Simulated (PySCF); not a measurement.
Computed shifts of a molecule C₃H₆O₂Si, PBE/pcSseg-1 (PySCF), GIAO, gas phase, atoms alike by connectivity averaged where their shifts nearly agree, in ppm (number of nuclei): ¹³C: 95.8 (1), 87.8 (1), 1.6 (1). ²⁹Si: -26.4 (1). ¹H: 2.26 (1), 2.22 (1), 1.85 (1), 0.49 (3). References: ¹³C against TMS (σ = 182.0 ppm); ²⁹Si against TMS (σ = 335.4 ppm); ¹⁷O against H2O (σ = 334.3 ppm); ¹H against TMS (σ = 31.49 ppm), references at their B3LYP-D3(BJ)/def2-TZVP geometries, non-relativistic. Geometry: B3LYP-D3(BJ)/def2-SVP. One conformer was computed; it need not be the lowest.

Task: Which structure fits?
A. O[Si]1(O)C=CC1
B. C1=CO[SiH2]CO1
C. C=C=C[SiH](O)O
D. C#C[Si](C)(O)O

Result: D, C#C[Si](C)(O)O
